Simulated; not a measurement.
A relaxation of cell and atoms of CuI (F-43m, 2 atoms in the cell) with the program.

Method: PBEsol, default PAW files made with PBE (plane waves).

The change in words: atoms on their sites; basis.ecutwfc: 420 eV → 210 eV; relax: default → cell and atoms. Reference geometry:
```
CuI
1.0
    0.00000     3.04013     3.04013
    3.04013     0.00000     3.04013
    3.04013     3.04013     0.00000
Cu I
1 1
Direct
  0.00475   0.00475   0.00475
  0.25000   0.25000   0.25000
```

Reference input (self-consistent single point, DFT, PBEsol, plane waves, default PAW files made with PBE): basis.ecutwfc = 420 eV; kpoints.mp_grid.grid = 7 7 7; hamiltonian.xc = pbesol; hamiltonian.pseudopotentials = {kind: paw} (the program's default PAW files); scf.occupations.method = fermi_dirac; scf.occupations.width = 0.05 eV. This run's input differs from it in these lines:

Input for the program:
```diff
@@ -6,6 +6,6 @@
   atoms:
-    - { symbol: Cu, position: [0.004748, 0.004748, 0.004748] }
+    - { symbol: Cu, position: [0.000000, 0.000000, 0.000000] }
     - { symbol: I, position: [0.250000, 0.250000, 0.250000] }
 basis:
-  ecutwfc: 420.0
+  ecutwfc: 210.0
 kpoints:
@@ -17,2 +17,4 @@
   occupations: { method: fermi_dirac, width: 0.05 }
+relax:
+  cell: {}
 output:
```

Output, abridged:

```
   [... SCF lines of the steps left out ...]
relax step   1: F+E_penalty+E_count = -14005.07799502 eV  Δ(F+E_penalty+E_count) = +0.000e0 eV  max|allowed force component| = 6.476e-17 eV/Å  Δτ_max = 0.0000 Å  P = +0.772 GPa  Ω = 56.196 Å³  (10 SCF iters, dr2 threshold 1.00e-7 eV, accepted)
relax step   2: F+E_penalty+E_count = -14003.35636309 eV  Δ(F+E_penalty+E_count) = +1.722e0 eV  max|allowed force component| = 2.689e-17 eV/Å  Δτ_max = 0.0000 Å  P = -21.798 GPa  Ω = 57.255 Å³  energy of the carried Pulay correction = -1.652e0 eV  [...]
   [... lines left out ...]
relax step 119: F+E_penalty+E_count = -14005.44799735 eV  Δ(F+E_penalty+E_count) = -9.051e-2 eV  max|allowed force component| = 2.660e-17 eV/Å  Δτ_max = 0.0000 Å  P = -0.024 GPa  Ω = 56.241 Å³  energy of the carried Pulay correction = +9.027e-2 eV  [...]
relax step 120: F+E_penalty+E_count = -14005.00731611 eV  Δ(F+E_penalty+E_count) = +4.407e-1 eV  max|allowed force component| = 1.464e-17 eV/Å  Δτ_max = 0.0000 Å  P = +1.146 GPa  Ω = 56.241 Å³  stress off target by 1.15e0 GPa  SCF on the basis [...]
basis re-selected at this cell: Δ(F+E_penalty+E_count) = +4.407e-1 eV, ΔP = +1.170 GPa vs the last step
   [... lines left out ...]
Free energy (F): -14005.007316 eV
Fermi energy:    8.051110 eV
Error: variable-cell relaxation did not converge after 120 `relax_step` rows, as none of its last 54 fresh-basis SCF(s) at a relaxed cell met both thresholds with a finite energy. The last misses `relax.cell.stress_tol`: largest allowed force component 1.46e-17 eV/Å (`relax.f_tol` 1.00e-2 eV/Å), stress off the target on the free part of the cell 1.15e0 GPa (`relax.cell.stress_tol` 5.00e-2 GPa), F+E_penalty+E_count -14005.00731611 eV. The closest is row 62, whose structure comes with this error. Larger ratio of force or stress to its threshold at each such SCF whose figures are numbers: 21.353, 9.535, 13.149, 20.791, 10.212, 25.053, 22.594, 13.030, 18.892, 12.856, 21.251, 9.592, [...]
   [... lines left out ...]
to start a new deck from the relaxed geometry:
  cell:  # Å, volume = 56.2905 Å³
    - [1.2280284523357222e-31, 3.041830355260446, 3.041830355260446]
    - [3.041830355260446, -6.82935249015012e-32, 3.041830355260446]
    - [3.041830355260446, 3.041830355260446, -3.136057071179295e-33]
  atoms:
    - { symbol: Cu, position: [3.3752375626355906e-32, -2.7447365671430863e-32, -1.1104624131978648e-32] }
    - { symbol: I, position: [0.24999999999999997, 0.24999999999999997, 0.24999999999999997] }
```

The relaxation ended unconverged. 

The starting cell has typed, rounded lattice constants, without a prior relaxation at this level. Its lattice was rescaled by up to half a per cent. The cutoff lies below the one recommended for these files.

Cost on one core of a shared machine: roughly 90 s.
